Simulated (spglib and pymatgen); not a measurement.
This cell was written in a non-standard basis with a shifted origin.

```
CELL_PARAMETERS angstrom
      8.72800     9.62303    10.11517
      2.10903    10.51552    10.54883
     -4.52509    -7.15888    -2.68543
ATOMIC_POSITIONS crystal
  In 0.87088 0.77532 0.52262
  In 0.37088 0.27532 0.52262
  K  0.85912 0.34801 0.99910
  K  0.38264 0.70263 0.04614
  K  0.35912 0.20263 0.99910
  K  0.88264 0.84801 0.04614
  Na 0.37088 0.77532 0.52262
  Na 0.87088 0.27532 0.52262
  P  0.83608 0.12454 0.95302
  P  0.33608 0.42610 0.95302
  P  0.40568 0.92610 0.09222
  P  0.90568 0.62454 0.09222
```

**Question.** Find the space group, the conventional cell and the occupied Wyckoff positions.

**Answer.** Orthorhombic, point group mmm, Pearson symbol oI24; the primitive cell holds 12 atoms. Sites, in one of the equivalent choices of origin:

Space group Ibam (No. 72); a = 6.6823 Å, b = 15.0433 Å, c = 6.6929 Å, α = 90.00°, β = 90.00°, γ = 90.00°

```csv
atom,site,symmetry,x,y,z
K,8j,..m,0.2618,0.3227,0.0000
Na,4a,222,0.0000,0.0000,0.2500
In,4b,222,0.0000,0.5000,0.2500
P,8j,..m,0.2848,0.0992,0.0000
```

Coordinates from mp-21511 of the Materials Project (computed, not measured). By spglib and pymatgen, symprec 0.01 Å.
